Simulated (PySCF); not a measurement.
Gas-phase reaction: 2 SiH2 + SiF3 → 3 SiHF + H

Method: PySCF energies plus ideal-gas RRHO corrections (1 bar). † marks an energy on the PBE0/def2-TZVP geometry and frequencies; other levels use their own. MP2 and CCSD(T) freeze the core. Open shells (unrestricted): SiF3 (multiplicity 2), H (multiplicity 2); the rest are closed-shell singlets. SiHF: computed as isolated molecules; such fragments, hydroxides, amides, oligomers or adducts are transient or little studied in the gas. MP2 isn't extrapolated to the basis-set limit; its ΔH°(298 K) is 201.1 kJ in def2-SVP and 216.2 kJ in def2-TZVPP. CCSD(T) isn't extrapolated to the basis-set limit; its ΔH°(298 K) is 196.2 kJ in def2-SVP and 215.7 kJ in def2-TZVPP. The harmonic model lacks anharmonicity and excited electronic states, which grow with temperature; levels with a mode under 35 cm⁻¹ are left out.

ΔH° and ΔS° at 298 K: CCSD(T)/def2-SVP† 196 kJ, 134 J/K; CCSD(T)/def2-TZVPP† 216 kJ, 134 J/K; HF/def2-TZVP† 219 kJ, 134 J/K; M06-2X/def2-TZVP† 222 kJ, 134 J/K; MP2/def2-SVP† 201 kJ, 134 J/K; PBE/def2-SVP 195 kJ, 133 J/K.

**Question.** With the heat capacities included, give log10 K (1 bar) at 600, 1000, 1200, 1400, 2000 K from CCSD(T)/def2-SVP†, CCSD(T)/def2-TZVPP†, HF/def2-TZVP†, M06-2X/def2-TZVP†, MP2/def2-SVP†, PBE/def2-SVP.

**Answer.** 
```json
[
 {"T (K)": "600", "CCSD(T)/def2-SVP†": "-10.0", "CCSD(T)/def2-TZVPP†": "-11.7", "HF/def2-TZVP†": "-12.0", "M06-2X/def2-TZVP†": "-12.3", "MP2/def2-SVP†": "-10.5", "PBE/def2-SVP": "-10.0"},
 {"T (K)": "1000", "CCSD(T)/def2-SVP†": "-3.1", "CCSD(T)/def2-TZVPP†": "-4.1", "HF/def2-TZVP†": "-4.3", "M06-2X/def2-TZVP†": "-4.5", "MP2/def2-SVP†": "-3.4", "PBE/def2-SVP": "-3.2"},
 {"T (K)": "1200", "CCSD(T)/def2-SVP†": "-1.4", "CCSD(T)/def2-TZVPP†": "-2.2", "HF/def2-TZVP†": "-2.4", "M06-2X/def2-TZVP†": "-2.5", "MP2/def2-SVP†": "-1.6", "PBE/def2-SVP": "-1.4"},
 {"T (K)": "1400", "CCSD(T)/def2-SVP†": "-0.2", "CCSD(T)/def2-TZVPP†": "-0.9", "HF/def2-TZVP†": "-1.0", "M06-2X/def2-TZVP†": "-1.1", "MP2/def2-SVP†": "-0.3", "PBE/def2-SVP": "-0.2"},
 {"T (K)": "2000", "CCSD(T)/def2-SVP†": "2.1", "CCSD(T)/def2-TZVPP†": "1.6", "HF/def2-TZVP†": "1.5", "M06-2X/def2-TZVP†": "1.4", "MP2/def2-SVP†": "1.9", "PBE/def2-SVP": "2.0"}
]
```
